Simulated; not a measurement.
Space group Fm-3m (No. 225); a = 5.4575 Å, b = 5.4575 Å, c = 5.4575 Å, α = 90.00°, β = 90.00°, γ = 90.00°

```
atom  site  symmetry       x       y       z
----  ----  --------  ------  ------  ------
In      4a      m-3m  0.0000  0.0000  0.0000
P       4b      m-3m  0.5000  0.5000  0.5000
```

### Question
What layers does a cut along (001) meet, and what is the surface unit cell?

### Answer
Surface mesh 3.859 Å × 3.859 Å, angle 90.0°, area 14.89 Å². The stacking repeats (up to a lateral shift) every 2.729 Å. Layers (atoms within 0.1 Å grouped), per mesh:

```json
[
 {"layer": "1", "height (Å)": "0.00", "atoms": "In P", "gap to next (Å)": "2.73"}
]
```

Cell and atoms are relaxed ones (PBEsol, not spin-polarised, no dispersion term). These elements were put into this structure type; it need not be a real phase. By spglib and pymatgen, symprec 0.01 Å.
